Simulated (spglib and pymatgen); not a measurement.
```cif
data_C2B4Nd2Ni4
_chemical_formula_sum 'Nd2 Ni4 B4 C2'
_space_group_name_H-M_alt 'I4/mmm'
_space_group_IT_number 139
_space_group_name_Hall '-I 4 2'
_cell_length_a 3.68113
_cell_length_b 3.68113
_cell_length_c 9.97209
_cell_angle_alpha 90.000
_cell_angle_beta 90.000
_cell_angle_gamma 90.000
loop_
_atom_site_label
_atom_site_type_symbol
_atom_site_symmetry_multiplicity
_atom_site_Wyckoff_symbol
_atom_site_fract_x
_atom_site_fract_y
_atom_site_fract_z
_atom_site_occupancy
Nd1 Nd 2 a 0.00000 0.00000 0.00000 1
Ni1 Ni 4 d 0.00000 0.50000 0.25000 1
B1 B 4 e 0.00000 0.00000 0.34996 1
C1 C 2 b 0.00000 0.00000 0.50000 1
```

Task: Do the factor-group analysis of the Γ-point phonons.

Result: Point group 4/mmm, 6 atoms in the primitive cell, 18 modes. Γ = A1g + B1g + 2Eg + 4A2u + 4Eu. Acoustic: A2u + Eu. IR active: 3A2u + 3Eu. Raman active: A1g + B1g + 2Eg. Silent: none. (Labels as in phonopy's character tables, standard setting.)

Coordinates from mp-6102 of the Materials Project (computed, not measured). Analysis: spglib and pymatgen, 0.01 Å.
